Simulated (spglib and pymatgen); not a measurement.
```cif
data_Mg2Mn2Te8
_chemical_formula_sum 'Mg2 Mn2 Te8'
_space_group_name_H-M_alt 'P21/c'
_space_group_IT_number 14
_space_group_name_Hall '-P 2ybc'
_cell_length_a 7.03450
_cell_length_b 7.02093
_cell_length_c 7.01882
_cell_angle_alpha 90.000
_cell_angle_beta 90.059
_cell_angle_gamma 90.000
loop_
_atom_site_label
_atom_site_type_symbol
_atom_site_symmetry_multiplicity
_atom_site_Wyckoff_symbol
_atom_site_fract_x
_atom_site_fract_y
_atom_site_fract_z
_atom_site_occupancy
Mg1 Mg 2 d 0.50000 0.00000 0.50000 1
Mn1 Mn 2 a 0.00000 0.00000 0.00000 1
Te1 Te 4 e 0.10950 0.61892 0.11851 1
Te2 Te 4 e 0.37923 0.11173 0.11193 1
```

Which lines does a powder of this crystal give with Cu Kα radiation (λ = 1.54184 Å)?

Simulated powder pattern, Cu Kα, λ = 1.54184 Å (kinematic, ideal powder, no thermal factors, no anomalous dispersion; the 30 strongest lines at most, above 1 %, up to 2θ = 90°):

| 2θ (°) | I/Imax (%) | hkl |
|---|---|---|
| 21.91 | 17 | (-1 1 1) |
| 21.92 | 21 | (111) |
| 28.38 | 69 | (210) |
| 28.41 | 38 | (-1 0 2)+(120) |
| 28.43 | 100 | (021)+(102) |
| 31.15 | 27 | (-2 1 1) |
| 31.18 | 33 | (211) |
| 31.19 | 60 | (-1 1 2)+(-1 2 1) |
| 31.20 | 34 | (121) |
| 31.21 | 28 | (112) |
| 42.63 | 11 | (-3 1 1) |
| 42.66 | 14 | (311) |
| 42.70 | 28 | (-1 1 3)+(-1 3 1) |
| 42.71 | 11 | (131) |
| 42.73 | 10 | (113) |
| 46.56 | 17 | (-3 0 2) |
| 46.61 | 11 | (302) |
| 46.62 | 27 | (230) |
| 46.65 | 27 | (023)+(032) |
| 48.44 | 11 | (-3 2 1) |
| 48.46 | 16 | (321) |
| 48.48 | 23 | (-2 1 3)+(-2 3 1) |
| 48.51 | 19 | (-1 3 2)+(-1 2 3) |
| 48.52 | 30 | (213)+(132) |
| 60.31 | 9.9 | (-4 2 1) |
| 60.43 | 9.5 | (142) |
| 69.58 | 11 | (-1 1 5)+(151) |
| 72.47 | 14 | (342)+(-2 3 4) |
| 76.71 | 11 | (440) |
| 76.81 | 11 | (044) |

Coordinates from mp-1221974 of the Materials Project (computed, not measured). (spglib and pymatgen; tolerance 0.01 Å.)
